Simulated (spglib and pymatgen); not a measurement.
```cif
data_In8Na12O48P12
_chemical_formula_sum 'Na12 In8 P12 O48'
_space_group_name_H-M_alt 'C2/c'
_space_group_IT_number 15
_space_group_name_Hall '-C 2yc'
_cell_length_a 12.62564
_cell_length_b 12.97919
_cell_length_c 6.70581
_cell_angle_alpha 90.000
_cell_angle_beta 114.359
_cell_angle_gamma 90.000
loop_
_atom_site_label
_atom_site_type_symbol
_atom_site_symmetry_multiplicity
_atom_site_Wyckoff_symbol
_atom_site_fract_x
_atom_site_fract_y
_atom_site_fract_z
_atom_site_occupancy
Na1 Na 4 e 0.00000 0.27520 0.25000 1
Na2 Na 4 e 0.00000 0.01680 0.75000 1
Na3 Na 4 b 0.00000 0.50000 0.00000 1
In1 In 8 f 0.22750 0.15640 0.15420 1
P1 P 8 f 0.23950 0.10160 0.63330 1
P2 P 4 e 0.00000 0.72550 0.25000 1
O1 O 8 f 0.41120 0.15120 0.28160 1
O2 O 8 f 0.44920 0.29570 0.04430 1
O3 O 8 f 0.17200 0.16180 0.41580 1
O4 O 8 f 0.16590 0.00170 0.62020 1
O5 O 8 f 0.13560 0.42250 0.32760 1
O6 O 8 f 0.26440 0.32930 0.17550 1
```

Question: Compute the powder pattern for Cu Kα radiation (λ = 1.54184 Å).

Answer: Simulated powder pattern, Cu Kα, λ = 1.54184 Å (kinematic, ideal powder, no thermal factors, no anomalous dispersion; the 30 strongest lines at most, above 1 %, up to 2θ = 90°):

```tsv
2θ (°)	d (Å)	I/Imax (%)	hkl
13.64	6.490	27	(020)
14.97	5.918	32	(-1 1 1)
15.41	5.751	100	(200)
19.96	4.448	33	(021)
21.27	4.178	36	(-2 2 1)
24.21	3.677	14	(310)
27.49	3.245	12	(040)
27.81	3.207	33	(-1 1 2)
29.24	3.054	13	(002)
29.73	3.005	29	(-3 1 2)
31.10	2.875	40	(400)
31.17	2.869	10	(330)
31.21	2.866	32	(041)
31.66	2.826	72	(240)
32.09	2.789	15	(-2 4 1)
32.81	2.730	19	(-4 0 2)
33.03	2.712	17	(311)
34.04	2.634	23	(112)
34.10	2.629	45	(-1 3 2)+(420)
41.32	2.185	24	(-3 1 3)
41.76	2.163	13	(060)
42.34	2.135	11	(-1 1 3)
43.61	2.075	11	(-5 3 2)
44.76	2.025	10	(260)
48.19	1.888	11	(511)
49.87	1.829	21	(332)
52.86	1.732	11	(-6 4 2)
54.43	1.686	13	(-3 5 3)
55.26	1.662	14	(-1 5 3)+(-3 1 4)
55.69	1.650	11	(640)
```

Structure: Materials Project mp-17349, relaxed with DFT. Analysis: spglib and pymatgen, 0.01 Å.
